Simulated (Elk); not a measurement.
## Does KVI3 carry moments in Elk?

Aim: find out whether KVI3 carries moments when they start parallel, and what they gain.

Method: PBE; all-electron APW+lo, Dirac cores, scalar-relativistic bands, in Elk 11.2.3 (patched build).

### 1. The starting structure

The structure is cubic, space group Pm-3m (No. 221). The conventional cell has a = 4.488 Å, b = 4.488 Å, c = 4.488 Å, α = 90.00°, β = 90.00°, γ = 90.00°. K has 12 I at 3.17 Å nearest. Nearest to V lie 6 I at 2.24 Å. Nearest to I lie 2 V at 2.24 Å and 8 I at 3.17 Å and 4 K at 3.17 Å. invented: RbVF3 (Pm-3m) with K for Rb, I for F. Farther neighbours and most contacts between anions are not listed.

The cell is a made-up one and need not be a known phase.

The V–I (2.24 Å) distance is far shorter than such contacts usually are: the cell is unrelaxed and compressed, and its state need not be the compound's.

### 2. Start 1: ferro +

The parallel start comes first: it fits the smallest cell, keeps the most symmetry and shows whether parallel moments form.

Moments are seeded by fields in the spheres (the last three columns under atoms), set against the wanted direction and reduced each loop.

The input, elk.in:

```
tasks
  0

xctype
  20

rgkmax
  7.5

nempty
  12

swidth
  0.002

reducebf
  0.6

epsengy
  1e-05

maxscl
  100

lmaxi
  2

gmaxvr
  16.0

spinpol
  .true.

sppath
  './'

avec
  8.48040865619 0.00000000000 0.00000000000
  0.00000000000 8.48040865619 0.00000000000
  0.00000000000 0.00000000000 8.48040865619

atoms
  3
  'K.in'
  1
  0.0000000000 0.0000000000 0.0000000000   0.000000 0.000000 0.000000
  'V.in'
  1
  0.5000000000 0.5000000000 0.5000000000   0.000000 0.000000 -0.150000
  'I.in'
  3
  0.5000000000 0.5000000000 0.0000000000   0.000000 0.000000 0.000000
  0.0000000000 0.5000000000 0.5000000000   0.000000 0.000000 0.000000
  0.5000000000 0.0000000000 0.5000000000   0.000000 0.000000 0.000000

ngridk
  4 4 4
```

Launch:

```sh
$ OMP_NUM_THREADS=2 elk
```

Numbers of over 12 decimals in the logs are rounded to 6 here.

Output:

```text
Warning(gndstate): core states of species 3 leak from the muffin-tin :   0.2485262168E-02

--- INFO.OUT ---
┌─────────────────────────┐
│ Elk code version 11.2.3 │
└─────────────────────────┘

All units are atomic (Hartree, Bohr, etc.)

┌─────────────────────────────────────────────────┐
│ Ground-state run starting from atomic densities │
└─────────────────────────────────────────────────┘

Lattice vectors :
   8.480408656       0.000000000       0.000000000
   0.000000000       8.480408656       0.000000000
   0.000000000       0.000000000       8.480408656

Reciprocal lattice vectors :
  0.7409059589       0.000000000       0.000000000
   0.000000000      0.7409059589       0.000000000
   0.000000000       0.000000000      0.7409059589

Unit cell volume      :    609.8883561
Brillouin zone volume :   0.4067141321

Muffin-tin inner radius fraction :   0.1000000000E-01

Nuclei treated as point charges

Species : 1 (K)
 parameters loaded from : K.in
 name : potassium
 nuclear charge    :   -19.00000000
 electronic charge :    19.00000000
 atomic mass :    71271.84090
 muffin-tin radius :    2.400000000
 number of radial points in muffin-tin :    993
 inner part over the whole radius :   0.9891652203E-02
 number on inner part of muffin-tin    :    697
 approximate nuclear radius :   0.6514746337E-04
 number of mesh points to nuclear radius :    319
 atomic positions (lattice), magnetic fields (Cartesian) :
  1 :   0.00000000  0.00000000  0.00000000    0.00000000  0.00000000  0.00000000

Species : 2 (V)
 parameters loaded from : V.in
 name : vanadium
 nuclear charge    :   -23.00000000
 electronic charge :    23.00000000
 atomic mass :    92860.67382
 muffin-tin radius :    2.011298077
 number of radial points in muffin-tin :    993
 inner part over the whole radius :   0.9978132581E-02
 number on inner part of muffin-tin    :    696
 approximate nuclear radius :   0.6897515165E-04
 number of mesh points to nuclear radius :    330
 atomic positions (lattice), magnetic fields (Cartesian) :
  1 :   0.50000000  0.50000000  0.50000000    0.00000000  0.00000000 -0.15000000

Species : 3 (I)
 parameters loaded from : I.in
 name : iodine
 nuclear charge    :   -53.00000000
 electronic charge :    53.00000000
 atomic mass :    231332.6972
 muffin-tin radius :    2.178906251
 number of radial points in muffin-tin :   1193
 inner part over the whole radius :   0.9938876347E-02
 number on inner part of muffin-tin    :    847
 approximate nuclear radius :   0.9002358621E-04
 number of mesh points to nuclear radius :    436
 atomic positions (lattice), magnetic fields (Cartesian) :
  1 :   0.50000000  0.50000000  0.00000000    0.00000000  0.00000000  0.00000000
  2 :   0.00000000  0.50000000  0.50000000    0.00000000  0.00000000  0.00000000
  3 :   0.50000000  0.00000000  0.50000000    0.00000000  0.00000000  0.00000000

Total number of atoms per unit cell :    5
Total muffin-tin volume :    221.9819306
 ratio of muffin-tin to unit cell volume :   0.3639714194

Spin treatment :
 spin-polarised
 global magnetic field (Cartesian) :    0.000000000       0.000000000       0.000000000
 collinear magnetisation in z-direction

Number of Bravais lattice symmetries :   48
Number of crystal symmetries         :   48
Crystal has inversion symmetry
Real symmetric eigensolver will be used

k-point grid :      4     4     4
k-point offset :    0.000000000       0.000000000       0.000000000
k-point set is reduced with full crystal symmetry group
Total number of k-points :       10

Muffin-tin radius times maximum |G+k| :    7.500000000
 using average radius
Maximum |G+k| for APW functions       :    3.425277891
Maximum (1/2)|G+k|²                   :    5.866264317
Maximum |G| for potential and density :    16.00000000
Constant for pseudocharge density :   10
 order of it for each species :   17  17  17
 order of it for pair densities of each species (exact exchange by exxq0 0: 17) :   13   9  11
Radial integration step length :    1

G-vector grid sizes :     45    45    45
Number of G-vectors :    42211

Maximum angular momentum used for
 APW functions            :    8
 outer part of muffin-tin :    6
 inner part of muffin-tin :    2

Total nuclear charge    :   -201.0000000
Total core charge       :    128.0000000
Total valence charge    :    73.00000000
Total excess charge     :    0.000000000
Total electronic charge :    201.0000000

Effective Wigner radius, rₛ :   0.8980942002

Number of empty states         :     60
Total number of valence states :    194
Total number of core states    :    128

Third-order local-orbitals added for an l without core states : T
Total number of local-orbitals :     71

Exchange-correlation functional :     20     0     0
 Perdew-Burke-Ernzerhof, Phys. Rev. Lett. 77, 3865 (1996)
 gradient requirement :    1
 generalised gradient approximation (GGA)

Smearing type :    3
 Fermi-Dirac
Smearing width :   0.2000000000E-02
Effective electronic temperature (K) :    631.5500496

Mixing type :    3
 Broyden mixing, J. Phys. A: Math. Gen. 17, L317 (1984)

Kohn-Sham potential initialised from atomic data

┌──────────────────────────────┐
│ Self-consistent loop started │
└──────────────────────────────┘

┌─────────────────┐
│ Loop number : 1 │
└─────────────────┘

Energies :
 Fermi                       :     0.275914
 sum of occupied eigenvalues :     -13894.180227863
 electron kinetic            :      24207.751256919
 core electron kinetic       :      23514.111098352
 Coulomb                     :     -46491.839114529
 Coulomb potential           :     -37242.887271080
 nuclear-nuclear             :     -2427.6574507423
 electron-nuclear            :     -50937.932337718
 Hartree                     :      6873.7506739313
 Madelung                    :     -27870.395478988
 xc potential                :     -858.97967067450
 xc effective B-field        :    -0.44019110150644E-01
 external B-field            :      0.000000
 exchange                    :     -615.15403611408
 correlation                 :     -10.598729915149
 electron entropic           :    -0.19614776948982E-02
 total energy                :     -22909.842585116
 (external B-field energy excluded from total)

Density of states at Fermi energy :    148.2956365
 (states/Hartree/unit cell)

Estimated indirect band gap :   0.1092215646E-02
 from k-point 8 to k-point 4
Estimated direct band gap   :   0.7829431992E-02
 at k-point 4

Charges :
 core                        :    128.0000000
 valence                     :    73.00000000
 interstitial                :    11.74047743
 muffin-tins (core leakage)
  species : 1 (K)
   atom 1                    :    17.62811733     ( -0.1013847299E-06)
  species : 2 (V)
[...]
atom 2                    :   0.3259220961E-01
   atom 3                    :   0.3259220961E-01
 total in muffin-tins        :    1.610004480
 total moment                :    1.827127811

┌─────────────────┐
│ Loop number : 2 │
└─────────────────┘

Energies :
 Fermi                       :     0.280810
 sum of occupied eigenvalues :     -13893.779388024
 electron kinetic            :      24207.865593218
 core electron kinetic       :      23514.127060869
 Coulomb                     :     -46491.758950777
 Coulomb potential           :     -37243.905335098
 nuclear-nuclear             :     -2427.6574507423
 electron-nuclear            :     -50936.679745624
 Hartree                     :      6872.5782455892
 Madelung                    :     -27869.806283228
 xc potential                :     -857.67296598162
 xc effective B-field        :    -0.46947724552224E-01
 external B-field            :      0.000000
 exchange                    :     -615.08087575494
 correlation                 :     -10.597742033558
 electron entropic           :    -0.23985769407557E-02
 total energy                :     -22909.574373924
 (external B-field energy excluded from total)

Density of states at Fermi energy :    189.1233200
 (states/Hartree/unit cell)

Estimated indirect band gap :   0.1306944313E-02
 from k-point 4 to k-point 8
Estimated direct band gap   :   0.5344172327E-02
 at k-point 4

Charges :
 core                        :    128.0000000
 valence                     :    73.00000000
 interstitial                :    11.80304534
 muffin-tins (core leakage)
  species : 1 (K)
   atom 1                    :    17.63248390     ( -0.1014057140E-06)
  species : 2 (V)
   atom 1                    :    23.15435365     ( -0.2000438410E-06)
  species : 3 (I)
   atom 1                    :    49.47003904     (  0.2533074358E-02)
   atom 2                    :    49.47003904     (  0.2533074358E-02)
   atom 3                    :    49.47003904     (  0.2533074358E-02)
 total in muffin-tins        :    189.1969547
 total calculated charge     :    200.9915936
 total charge                :    201.0000000
 error                       :   0.8406442391E-02

Moments :
 interstitial                :   0.2677889337
 muffin-tins
  species : 1 (K)
   atom 1                    :   0.1581931834E-01
  species : 2 (V)
   atom 1                    :    1.538664636
  species : 3 (I)
   atom 1                    :   0.4526180545E-01
   atom 2                    :   0.4526180545E-01
   atom 3                    :   0.4526180545E-01
 total in muffin-tins        :    1.690269371
 total moment                :    1.958058304

RMS change in Kohn-Sham potential (target) :    2.554226661     (  0.1000000000E-05)
Absolute change in total energy (target)   :   0.2682111925     (  0.1000000000E-04)

[... loops 3 to 20 left out ...]

┌──────────────────┐
│ Loop number : 21 │
└──────────────────┘

Energies :
 Fermi                       :     0.496476
 sum of occupied eigenvalues :     -13860.770878982
 electron kinetic            :      24206.993948147
 core electron kinetic       :      23513.028778308
 Coulomb                     :     -46490.207864974
 Coulomb potential           :     -37252.525814986
 nuclear-nuclear             :     -2427.6574507423
 electron-nuclear            :     -50923.857662623
 Hartree                     :      6861.3072483913
 Madelung                    :     -27863.944957481
 xc potential                :     -815.16956553060
 xc effective B-field        :    -0.69446611177105E-01
 external B-field            :      0.000000
 exchange                    :     -614.44836743916
 correlation                 :     -10.584688868828
 electron entropic           :    -0.81283188685751E-03
 total energy                :     -22908.247785966
 (external B-field energy excluded from total)

Density of states at Fermi energy :    60.20608374
 (states/Hartree/unit cell)

Estimated indirect band gap :   0.2120491572E-02
 from k-point 6 to k-point 5
Estimated direct band gap   :   0.1364746556E-01
 at k-point 5

Charges :
 core                        :    128.0000000
 valence                     :    73.00000000
 interstitial                :    12.38348331
 muffin-tins (core leakage)
  species : 1 (K)
   atom 1                    :    17.71318151     ( -0.1010819854E-06)
  species : 2 (V)
   atom 1                    :    21.48288320     ( -0.1999616117E-06)
  species : 3 (I)
   atom 1                    :    49.80681733     (  0.2485262172E-02)
   atom 2                    :    49.80681733     (  0.2485262172E-02)
   atom 3                    :    49.80681733     (  0.2485262172E-02)
 total in muffin-tins        :    188.6165167
 total calculated charge     :    200.9917640
 total charge                :    201.0000000
 error                       :   0.8235977950E-02

Moments :
 interstitial                :   0.6724442434
 muffin-tins
  species : 1 (K)
   atom 1                    :   0.2363225475E-01
  species : 2 (V)
   atom 1                    :    1.588164651
  species : 3 (I)
   atom 1                    :   0.8618530572E-01
   atom 2                    :   0.8618530572E-01
   atom 3                    :   0.8618530572E-01
 total in muffin-tins        :    1.870352823
 total moment                :    2.542797067

RMS change in Kohn-Sham potential (target) :   0.1112396489E-07 (  0.1000000000E-05)
Absolute change in total energy (target)   :   0.8199698641E-05 (  0.1000000000E-04)

Convergence targets achieved

┌──────────────────┐
│ Loop number : 22 │
└──────────────────┘

Energies :
 Fermi                       :     0.496476
 sum of occupied eigenvalues :     -13860.770878959
 electron kinetic            :      24206.993948056
 core electron kinetic       :      23513.028778334
 Coulomb                     :     -46490.207865086
 Coulomb potential           :     -37252.525815426
 nuclear-nuclear             :     -2427.6574507423
 electron-nuclear            :     -50923.857662394
 Hartree                     :      6861.3072480503
 Madelung                    :     -27863.944957374
 xc potential                :     -815.16956501838
 xc effective B-field        :    -0.69446554795954E-01
 external B-field            :      0.000000
 exchange                    :     -614.44836739177
 correlation                 :     -10.584688875420
 electron entropic           :    -0.81283430672633E-03
 total energy                :     -22908.247786132
 (external B-field energy excluded from total)

Density of states at Fermi energy :    60.20626593
 (states/Hartree/unit cell)

Estimated indirect band gap :   0.2120488309E-02
 from k-point 6 to k-point 5
Estimated direct band gap   :   0.1364746354E-01
 at k-point 5

Charges :
 core                        :    128.0000000
 valence                     :    73.00000000
 interstitial                :    12.38348336
 muffin-tins (core leakage)
  species : 1 (K)
   atom 1                    :    17.71318151     ( -0.1010809196E-06)
  species : 2 (V)
   atom 1                    :    21.48288320     ( -0.1999625905E-06)
  species : 3 (I)
   atom 1                    :    49.80681731     (  0.2485262168E-02)
   atom 2                    :    49.80681731     (  0.2485262168E-02)
   atom 3                    :    49.80681731     (  0.2485262168E-02)
 total in muffin-tins        :    188.6165166
 total calculated charge     :    200.9917640
 total charge                :    201.0000000
 error                       :   0.8235978020E-02

Moments :
 interstitial                :   0.6724438287
 muffin-tins
  species : 1 (K)
   atom 1                    :   0.2363224291E-01
  species : 2 (V)
   atom 1                    :    1.588164053
  species : 3 (I)
   atom 1                    :   0.8618527935E-01
   atom 2                    :   0.8618527935E-01
   atom 3                    :   0.8618527935E-01
 total in muffin-tins        :    1.870352134
 total moment                :    2.542795963

┌──────────────────────────────┐
│ Self-consistent loop stopped │
└──────────────────────────────┘

Warning : core states of species 3 leak from the muffin-tin :   0.2485262168E-02

Wrote STATE.OUT
```

It took 2.8 min on 2 threads of Arm Neoverse V1, shared host; peak memory 0.31 GiB; 5.4 min of CPU time.

Spin moment in the muffin-tin sphere by atom:

```
atom  spin moment in the muffin-tin sphere (μB)
  K1                                       0.02
  V2                                       1.59
  I3                                       0.09
  I4                                       0.09
  I5                                       0.09
```

Numbers from this step:

| Property | Result |
| --- | --- |
| density of states at the Fermi level | 2.213 states/eV/cell |
| moment between the spheres | 0.6724 μB |
| magnetization | 2.543 μB |
| final state | ferromagnetic |

After 22 cycles the largest moment stands at 1.59 μB.

(Part 1 of 2 ends here.)

[Logs and program files are shortened in this print: banners, set-up blocks, solver, clock and traceback lines can be left out without a mark of their own.]

[Logs are printed without paths, hosts, clocks, repeated set-up lines and the standing remarks that a program may print on its own settings, such as how far it seeks lower states.]

[Hosts, paths, dates, database ids (printed as entryN), source tags and the programs' standing remarks are cut or masked in the printed files.]

[Where a cell is said to come from a database of computed structures, the database is the Materials Project.]
